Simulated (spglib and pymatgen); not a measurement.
Simulated powder pattern, Cu Kα1, λ = 1.54056 Å (kinematic, ideal powder, no thermal factors, no anomalous dispersion; the 14 strongest lines at most, above 1 %, up to 2θ = 90°):

```tsv
2θ (°)	I/Imax (%)
11.76	24
25.27	33
31.73	84
32.72	100
33.95	75
35.80	36
39.95	73
42.58	26
45.49	67
57.15	42
59.19	33
66.29	21
66.40	31
84.17	33
```

**Question.** Which structure gives this pattern?
A) LuTiGe, P4/nmm, origin choice 1 (No. 129), a = b = 3.9850 Å, c = 7.5182 Å, α = β = γ = 90.00°
B) Lu(CoGe)2, I4/mmm (No. 139), a = b = 3.8814 Å, c = 9.9482 Å, α = β = γ = 90.00°
C) SmTiGe, I4/mmm (No. 139), a = b = 4.0769 Å, c = 15.6819 Å, α = β = γ = 90.00°
D) Lu(NiGe)2, I4/mmm (No. 139), a = b = 3.9859 Å, c = 9.6710 Å, α = β = γ = 90.00°

**Answer.** A, LuTiGe, P4/nmm, origin choice 1 (No. 129), a = b = 3.9850 Å, c = 7.5182 Å, α = β = γ = 90.00°

Other candidates: Lu(CoGe)2, DFT-relaxed, Materials Project mp-571552; SmTiGe, DFT-relaxed, Materials Project mp-10454; Lu(NiGe)2, DFT-relaxed, Materials Project mp-13399.

Structure: Materials Project mp-19959, relaxed with DFT. (spglib and pymatgen; tolerance 0.01 Å.)
